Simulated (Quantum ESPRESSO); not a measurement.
Cs2KScCl6, space group Fm-3m (No. 225):

```xyz
10
Lattice="0.0000 5.5422 5.5422 5.5422 0.0000 5.5422 5.5422 5.5422 0.0000" Properties=species:S:1:pos:R:3 pbc="T T T"
K      5.5422     5.5422     5.5422
Cs     8.3134     8.3134     8.3134
Cs     2.7711     2.7711     2.7711
Sc     0.0000     0.0000     0.0000
Cl     2.5041     5.5422     5.5422
Cl     8.5804     5.5422     5.5422
Cl     5.5422     2.5041     5.5422
Cl     5.5422     8.5804     5.5422
Cl     5.5422     5.5422     2.5041
Cl     5.5422     5.5422     8.5804
```
The geometry is a computed Materials Project entry, not a measured one. It is Cs2KScCl6 in Fm-3m; whether this form has been observed was not checked. Stability against distortions was not tested. The run has no spin polarisation.

```csv
site,Wyckoff letter,site symmetry
K,b,m-3m
Cs,c,-43m
Sc,a,m-3m
Cl,e,4mm
```

Cores are frozen. Against all-electron runs on small test molecules, this scheme's |Vzz| missed by −3 to −9 % on Cl.

Task: Where does symmetry force the field gradient to vanish or to be axial, and what does a PBE PAW density (pw.x of a modified build of Quantum ESPRESSO, JTH datasets) with the all-electron reconstruction of Petrilli and co-workers give?

Result: 
```csv
site,by symmetry,Vzz (a.u.),η_Q
K,vanishes (cubic site),0,–
Cs,vanishes (cubic site),0,–
Sc,vanishes (cubic site),0,–
Cl,"axial, η = 0 (an axis of order 3 or more)",0.528,0.00
```
